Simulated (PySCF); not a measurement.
Gas-phase reaction: ZnCl2 + F2 = ZnF2 + 2 Cl

Method: PySCF energies plus ideal-gas RRHO corrections (1 bar). † marks an energy on the PBE0/def2-TZVP geometry and frequencies; other levels use their own. MP2 and CCSD(T) freeze the core. 6-31G* has spherical d functions here. Open shells (unrestricted): Cl (multiplicity 2, electronic degeneracy 6); the rest are closed-shell singlets. Spin-orbit splitting is ignored; it lowers the true energy and changes the entropy of Cl. B3LYP is the form with VWN-RPA correlation. Zn: all electrons, no relativistic terms. MP2 isn't extrapolated to the basis-set limit; its ΔH°(298 K) is -34.6 kJ in def2-SVP and -6.3 kJ in def2-TZVPP. CCSD(T) isn't extrapolated to the basis-set limit; its ΔH°(298 K) is -26.8 kJ in def2-SVP and -6.6 kJ in def2-TZVPP. The harmonic model lacks anharmonicity and excited electronic states, which grow with temperature; levels with a mode under 35 cm⁻¹ are left out. Soft modes under 120 cm⁻¹ make the harmonic entropy rough for ZnCl2.

```csv
level,"ΔE electronic, kJ","ΔH°(298 K), kJ","ΔS°(298 K), J/K","ΔG°(800 K), kJ"
B3LYP/6-31G*,-29,-29,108,-116
CCSD(T)/def2-TZVPP†,-6,-7,111,-97
HF/def2-TZVP†,-161,-162,111,-252
M06-2X/def2-TZVP†,13,12,111,-79
MP2/def2-TZVPP†,-6,-6,111,-97
PBE/def2-SVP,69,69,109,-20
PBE/def2-TZVP†,51,50,111,-41
PBE0/def2-QZVP†,15,14,111,-76
r2SCAN/def2-TZVP†,26,26,111,-65
ωB97M-V/def2-TZVP†,26,25,111,-65
```
ΔH° is lowest at HF/def2-TZVP† and highest at PBE/def2-SVP. No reference value is set beside these.
